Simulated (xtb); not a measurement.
Input file for xtb: GFN1-xTB on C2H6AlF (SMILES C[CH2][AlH][F]), a point of a torsion scan.

```
$ xtb mol.xyz --gfn 1 --sp --chrg 0 --uhf 0
10

C     -0.59160943     0.79644963     0.08045342
C     -0.78299464    -0.71753497    -0.12061343
Al    -1.44726389    -1.57620392     1.56380232
F     -1.74991064    -0.69999738     2.92864492
H      0.13283979     0.99116126     0.87156414
H     -1.53048849     1.26776742     0.37211273
H     -0.23784691     1.27653185    -0.83205525
H      0.16528517    -1.16050784    -0.45013735
H     -1.47438431    -0.88496313    -0.95625565
H     -1.72667778    -3.06744103     1.74273827
```

The head of its log:

```
[...]
           -------------------------------------------------
          |                Calculation Setup                |
           -------------------------------------------------



           -------------------------------------------------
          |                 G F N 1 - x T B                 |
           -------------------------------------------------

        Reference                      10.1021/acs.jctc.7b00118
      * Hamiltonian:
        H0-scaling (s, p, d)           1.850000    2.250000    2.000000
        zeta-weighting                 0.000000
      * Dispersion:
        s8                             2.400000
        a1                             0.630000
        a2                             5.000000
        s9                             0.000000
      * Repulsion:
        kExp                           1.500000
        rExp                           1.000000
      * Coulomb:
        alpha                          2.000000
        third order                    atomic
        anisotropic                    false
      * Halogen bond correction:
        rad-scale                      1.300000
        damping                        0.440000


          ...................................................
          :                      SETUP                      :
          :.................................................:
          :  # basis functions                  34          :
          :  # atomic orbitals                  33          :
          :  # shells                           21          :
          :  # electrons                        24          :
          :  # halogen bonds                     0          :
          :  max. iterations                   250          :
          :  Hamiltonian                  GFN1-xTB          :
          :  restarted?                      false          :
          :  GBSA solvation                  false          :
          :  PC potential                    false          :
          :  electronic temp.          300.0000000     K    :
          :  accuracy                    1.0000000          :
          :  -> integral cutoff          0.2500000E+02      :
          :  -> integral neglect         0.1000000E-07      :
          :  -> SCF convergence          0.1000000E-05 Eh   :
          :  -> wf. convergence          0.2000000E-04 e    :
          :  Broyden damping             0.4000000          :
          :  net charge                          0          :
          :  unpaired electrons                  0          :
          ...................................................

 iter      E             dE          RMSdq      gap      omega  full diag
   1    -14.0382370 -0.140382E+02  0.699E+00    5.08       0.0  T
   2    -14.0535472 -0.153102E-01  0.429E+00    5.14       1.0  T
```

### Question
Predict the final total energy.

### Answer
-13.9447 hartree.
